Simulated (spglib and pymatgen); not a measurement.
## Nb2AlB6 in P6/mmm

Space group P6/mmm (No. 191); a = b = 3.032 Å, c = 10.270 Å, α = β = 90.00°, γ = 120.00°

| atom | site | symmetry | x | y | z |
|---|---|---|---|---|---|
| Al | 1a | 6/mmm | 0.0000 | 0.0000 | 0.0000 |
| Nb | 2e | 6mm | 0.0000 | 0.0000 | 0.3343 |
| B | 4h | 3m. | 0.3333 | 0.6667 | 0.1567 |
| B | 2d | -6m2 | 0.3333 | 0.6667 | 0.5000 |

Task: Do the factor-group analysis of the Γ-point phonons.

Result: Point group 6/mmm, 9 atoms in the primitive cell, 27 modes. Γ = 2A1g + 2B1g + 2E1g + 2E2g + 4A2u + B2u + 4E1u + E2u. Acoustic: A2u + E1u. IR active: 3A2u + 3E1u. Raman active: 2A1g + 2E1g + 2E2g. Silent: 2B1g + B2u + E2u. (Labels as in phonopy's character tables, standard setting.)

Task: Which tensor components does the point group allow?

Result: 
| Property | Result |
|---|---|
| Point group | 6/mmm |
| Centre of inversion | yes |
| Chiral (Sohncke) group | no |
| Spontaneous polarisation | forbidden |
| Dielectric tensor | 2 independent; non-zero ε11, ε22, ε33 |
| Piezoelectric tensor | all zero |
| Elastic tensor | 5 independent; non-zero C11, C12, C13, C22, C23, C33, C44, C55, C66 |

(Cartesian frame: a along x, b in the xy plane; Voigt indices.)

Structure: Materials Project mp-1220697, relaxed with DFT. By spglib and pymatgen, symprec 0.01 Å.
